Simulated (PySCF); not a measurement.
Dipole moment (D) of eight silicon and germanium compounds: PBE beside ωB97X, computed with PySCF for isolated molecules in the bases named; differences from unrounded values. The eight are the first of their class met in an unordered collection, after screening for sound electronic states; none was chosen by its value, except that the dipole had to exceed 0.05 D. Each molecule has one DFT geometry for both levels.

```csv
molecule,basis,ωB97X
"C3H8GeSi, SMILES C#C[CH2][GeH2][SiH3]",def2-TZVP,0.56
"C₂H₁₀GeSi, SMILES C[SiH](C)[GeH3]",def2-TZVP,1.28
"CH₇ClFNSi₂, SMILES C[Si@](F)(Cl)N[SiH3]",def2-TZVP,2.00
"Ge(F)3(OH) (F3GeHO), SMILES [OH][Ge]([F])([F])[F]",def2-TZVP,2.28
"C3H7FOSi, SMILES [C@H](F)(C=O)[SiH2]C",def2-TZVP,2.33
"CH8O3Si2, SMILES CO[Si@@H](O)[SiH2]O",def2-TZVP,1.83
"dichloro(silyl)silane (Cl₂H₄Si₂), SMILES [SiH]([SiH3])(Cl)Cl",def2-TZVP,1.62
"difluoromethyl(methyl)silane (C₂H₆F₂Si), SMILES C[SiH2]C(F)F",def2-TZVP,1.66
```

Task: Estimate the PBE values and say how PBE differs from ωB97X over the set. (Estimate from the structure and the level; the computed values follow.)

Result: 
```tsv
molecule	PBE	difference
C3H8GeSi, SMILES C#C[CH2][GeH2][SiH3]	0.60	0.03
C₂H₁₀GeSi, SMILES C[SiH](C)[GeH3]	1.31	0.03
CH₇ClFNSi₂, SMILES C[Si@](F)(Cl)N[SiH3]	1.86	-0.13
Ge(F)3(OH) (F3GeHO), SMILES [OH][Ge]([F])([F])[F]	2.20	-0.08
C3H7FOSi, SMILES [C@H](F)(C=O)[SiH2]C	2.40	0.06
CH8O3Si2, SMILES CO[Si@@H](O)[SiH2]O	1.83	0.01
dichloro(silyl)silane (Cl₂H₄Si₂), SMILES [SiH]([SiH3])(Cl)Cl	1.41	-0.21
difluoromethyl(methyl)silane (C₂H₆F₂Si), SMILES C[SiH2]C(F)F	1.40	-0.25
```
PBE lies below ωB97X in 4 and above it in 4 of the eight; the mean signed difference is -0.07 and the largest -0.25 D.
